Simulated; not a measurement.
**Input and output of a self-consistent single point for KPH2SO3 (P1, 8 atoms in the cell) (unnamed code)**

Method: PBEsol, PAW files made with PBE (plane waves; the unnamed code).

This input was run:

Input for the unnamed code:
```yaml
# KPH2SO3
crystal:
  lattice:
    - [3.29197000, -3.18732000, 0.00000000]
    - [3.29197000, 3.18732000, 0.00000000]
    - [-1.89120700, 0.00000000, 5.71202800]
  atoms:
    - { symbol: K, position_ang: [4.39446646, 0.01374054, 3.46813777] }
    - { symbol: H, position_ang: [3.05768165, 1.94265879, 1.04919673] }
    - { symbol: H, position_ang: [3.09887908, -1.93000513, 1.09459021] }
    - { symbol: P, position_ang: [2.11085924, 0.00453237, 0.60906783] }
    - { symbol: S, position_ang: [0.99617891, 0.01717009, 4.57985835] }
    - { symbol: O, position_ang: [0.44297853, -0.02259172, 0.58581417] }
    - { symbol: O, position_ang: [2.50107558, 1.17678404, 1.58572752] }
    - { symbol: O, position_ang: [2.51761697, -1.20229535, 1.54751976] }
basis:
  ecutwfc: 420.0
kpoints:
  mp_grid:
    grid: [4, 4, 3]
hamiltonian:
  xc: pbesol
  pseudopotentials:
    paw: { folder: ./paw }
    kind: paw
scf:
  occupations:
    method: fermi_dirac
    width: 0.02
output:
  forces: true
  eigenvalues: true
  stress: true
```

Log, with long lists cut:

```
WARN dft: RAYON_NUM_THREADS=1 ignored (pool sized by the plan → 1); use --threads N
Pseudopotentials: kind: paw
Pseudopotential: K, paw, valence charge 9
Pseudopotential: H, paw, valence charge 1
Pseudopotential: P, paw, valence charge 5
Pseudopotential: S, paw, valence charge 6
Pseudopotential: O, paw, valence charge 6
Crystal: 8 atoms, lattice volume = 119.868 Å³
Basis set: ecut = 420 eV, 2343 PW (Γ), exchange–correlation on 64×64×90 points (8 copies of the dense FFT grid, shifted against one another)
Bands: 28, of which v1, the nominal top of the filled ones, is band 20 counted from 1 (19 counted from 0)
Symmetry: 1 space group operations
Space group: P1 (ITA 1), of the structure as read, at distance tolerance 4.9e-5 Å
k-points: 26 of 48 (time reversal used)
PAW frozen core: K, regenerated for the run's functional, and the local potential with it
PAW frozen core: P, regenerated for the run's functional, and the local potential with it
PAW frozen core: S, regenerated for the run's functional, and the local potential with it
PAW frozen core: O, regenerated for the run's functional, and the local potential with it
Initial density: superposition of atomic densities (chi_scale 0.1, normalization cell, long waves kept (reshape's long-wave potential 0.04 eV rms))
Initial wavefunctions: pseudopotential atomic-orbital guess
Eigensolver: davidson
Functional: x = pbesol(κ = 0.804, μ = 0.12345679012345678), c = pbesol(β = 0.046)
SCF iter   1: F=—  HF=-4862.412970 eV  |F-HF|=—  |Δ(HF+E_count)|=         —  Δρ=6.28e-2  dr2=8.05e0  ethr=3.10e-3  ⟨swp⟩=9.7  Hψ=4994  notcnv=0
all-band conjugate gradients solve this SCF's bands
preconditioner: auto → Resta (q_TF=auto, 2.272 Å⁻¹)
SCF iter   2: F=—  HF=-4860.028768 eV  |F-HF|=—  |Δ(HF+E_count)|=    2.38e0  Δρ=2.96e-2  dr2=1.76e0  ethr=3.10e-3  ⟨swp⟩=4.0  Hψ=1802  notcnv=0  defer=82
SCF iter   3: F=—  HF=-4859.378903 eV  |F-HF|=—  |Δ(HF+E_count)|=   6.50e-1  Δρ=1.01e-2  dr2=1.85e-1  ethr=3.10e-3  ⟨swp⟩=4.7  Hψ=1578  notcnv=0  defer=84
SCF iter   4: F=—  HF=-4859.337748 eV  |F-HF|=—  |Δ(HF+E_count)|=   4.12e-2  Δρ=7.34e-3  dr2=5.46e-2  ethr=4.62e-4  ⟨swp⟩=3.5  Hψ=1719  notcnv=0  defer=89
SCF iter   5: F=—  HF=-4859.330028 eV  |F-HF|=—  |Δ(HF+E_count)|=   7.72e-3  Δρ=2.44e-3  dr2=6.37e-3  ethr=1.37e-4  ⟨swp⟩=3.0  Hψ=1363  notcnv=0  defer=89
SCF iter   6: F=—  HF=-4859.330929 eV  |F-HF|=—  |Δ(HF+E_count)|=   9.00e-4  Δρ=6.96e-4  dr2=5.45e-4  ethr=1.59e-5  ⟨swp⟩=2.1  Hψ=1208  notcnv=0  defer=89
SCF iter   7: F=—  HF=-4859.331373 eV  |F-HF|=—  |Δ(HF+E_count)|=   4.44e-4  Δρ=4.09e-4  dr2=1.44e-4  ethr=1.36e-6  ⟨swp⟩=2.8  Hψ=1288  notcnv=0  defer=89
SCF iter   8: F=—  HF=-4859.331415 eV  |F-HF|=—  |Δ(HF+E_count)|=   4.23e-5  Δρ=6.84e-5  dr2=6.89e-6  ethr=3.61e-7  ⟨swp⟩=2.2  Hψ=1122  notcnv=0  defer=89
SCF iter   9: F=—  HF=-4859.331437 eV  |F-HF|=—  |Δ(HF+E_count)|=   2.13e-5  Δρ=2.27e-5  dr2=7.98e-7  ethr=1.72e-8  ⟨swp⟩=3.4  Hψ=1461  notcnv=0  defer=89
SCF iter  10: F=-4859.331438 eV  HF=-4859.331438 eV  |F-HF|=2.48e-8  |Δ(HF+E_count)|=   1.27e-6  Δρ=8.94e-6  dr2=8.65e-8  ethr=2.50e-10  ⟨swp⟩=16.1  Hψ=5825  notcnv=0
SCF 1 converged in 10 iterations: F = -4859.331438 eV  dr2 = 8.65e-8
SCF converged after 10 iterations
Free energy (F): -4859.331438 eV
Harris-Foulkes:  -4859.331438 eV  (|F-HF|=2.48e-8)
Internal energy: -4859.331438 eV  (E = F + TS)
E sigma→0 (E₀):  -4859.331438 eV
Fermi energy:    4.479270 eV
--- Per-component energies (eV) ---
  E_band       = -259.297491
  E_kinetic    = 970.163226
  E_local      = -2476.736196  (includes V_loc(G=0)·N_el)
  E_nonlocal   = 237.475239
  E_hartree    = 896.846751
  E_xc         = -525.272486
  E_vxc        = -604.846608  (∫ρ·V_xc dr)
  E_paw        = -2369.763380  (= ΣΔE_a)
  E_vpaw       = -179.050317  (= ΣTr[D̂ρ^β])
  E_aug_tail   = 0.000800  (compensation charges beyond the density's cutoff)
  E_ewald      = -1592.367187
  E_core_change = 0.321795  (= ΣΔE_core)
  E_smearing   = -0.000000  (= −TS)
  E_closure    = -0.000000  (closes the sum)
  Σ components = -4859.331438   (vs F -4859.331438, Δ=0.00e0)
--- Forces (eV/Å), atoms counted from 1 ---
  atom   1  K      0.01373587    -0.00007696     0.05574505
  atom   2  H     -0.11256068     0.20379839     0.56258134
  atom   3  H      0.00507930    -0.60902411    -0.11349741
  atom   4  P     -3.96912247    -0.45393504     1.86514615
  atom   5  S      0.70704434     0.05955143    -1.44578647
  atom   6  O      2.68318880    -0.00440219    -0.05569464
  atom   7  O      0.54934460     1.25248056    -0.80576278
  atom   8  O      0.12332890    -0.44838081    -0.06268660
  max |Σ_I F_I| component: 4.46e-5 eV/Å
--- Stress (GPa, compression-positive) ---
       -6.738124      -0.781648      -1.162621
       -0.781648       1.293481       0.657960
       -1.162623       0.657960       1.174561
  P = ⅓ Tr σ = -1.4234 GPa (-14.234 kbar)
  The stress holds the Pulay correction. Without it, at fixed plane waves, as pw.x and ABINIT print it: P = -1.6511 GPa
--- Band table (eV; the first three rows and the last of 26) ---
  k-point 0: bands = ["-25.6641", "-18.5922", "-16.7557", "-14.9510", "-10.2328", "-9.2372", "-9.2174", "-9.1477", "-7.2977", "-5.0505", "-3.5803", "-2.4227", "-1.9985", "-0.7951", "-0.0436", "0.1930", "0.6476", "1.1371", "1.9280", "2.0655", [...]
  k-point 1: bands = ["-25.6639", "-18.5935", "-16.7557", "-14.9453", "-10.2496", "-9.2459", "-9.2180", "-9.1869", "-7.2766", "-5.0467", "-3.1749", "-2.4425", "-2.0052", "-0.9620", "-0.0565", "-0.0317", "0.4169", "1.1135", "1.9768", "2.1105", [...]
  k-point 2: bands = ["-25.6628", "-18.5025", "-16.8361", "-15.0558", "-10.1871", "-9.2490", "-9.2202", "-9.1722", "-7.1348", "-4.8500", "-3.6043", "-2.6293", "-1.9144", "-0.8499", "-0.2896", "0.2308", "0.6654", "1.0606", "1.7528", "2.0525", [...]
  k-point 25: bands = ["-25.6590", "-18.2374", "-16.8872", "-15.5893", "-10.0506", "-9.2715", "-9.2624", "-9.2114", "-6.3327", "-4.2097", "-4.0614", "-2.6957", "-2.5947", "-0.8779", "-0.5599", "-0.0883", "0.7027", "1.2549", "1.6625", "2.0570", [...]
```

The run converged in 10 iterations.

The starting cell comes from a database of computed structures (which also holds hypothetical and non-ambient phases and stackings), without a prior relaxation at this level. Its atoms were displaced at random from the sites of space group no. 8. Forces in this geometry exceed 1 eV/Å. The unnamed code's pressure includes its estimate of the finite-basis (Pulay) stress.
